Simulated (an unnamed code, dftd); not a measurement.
Reaction: C3H8O (SMILES CC(C)O) → C2H5O (SMILES C[CH]O, doublet) + CH3 (SMILES [CH3], doublet) (the C-C bond breaks)
Each species at its own B3LYP-D3(BJ)/def2-TZVP minimum (unnamed code), one conformer.

Wanted: bond dissociation energy (electronic), in kcal/mol. Open shells are spin-unrestricted; no spin-orbit coupling. Cores are frozen in correlated methods. Rows without X2C or -DK are non-relativistic. CBS(X,Y): correlation extrapolated as X^-3, Hartree-Fock from the larger set. A bracket is a step between two methods taken in the basis named. Functionals run without relativity, which enters their misses. '+ core + X2C': CCSD(T) terms for core correlation (cc-pwCVTZ) and scalar relativity (cc-pVTZ-DK).

```
level                                                                            program  bond dissociation energy (kcal/mol)  difference against the last row
------------------------------------------------------------------------  --------------  -----------------------------------  -------------------------------
HF/cc-pVQZ                                                                       unnamed                                 61.9                            -31.2
r2SCAN-D4/def2-TZVPD                                                     unnamed + dftd4                                 83.3                             -9.8
B3LYP/def2-TZVPD                                                                 unnamed                                 83.3                             -9.8
MP2/cc-pVDZ                                                                      unnamed                                 94.1                              1.0
CCSDT(Q)/cc-pVDZ                                                                 unnamed                                 89.8                             -3.3
CCSD(T)/CBS(cc-pVTZ,cc-pVQZ) + [CCSDT(Q) - CCSD(T)]/cc-pVDZ + core + X2C         unnamed                                 93.1                              0.0
```
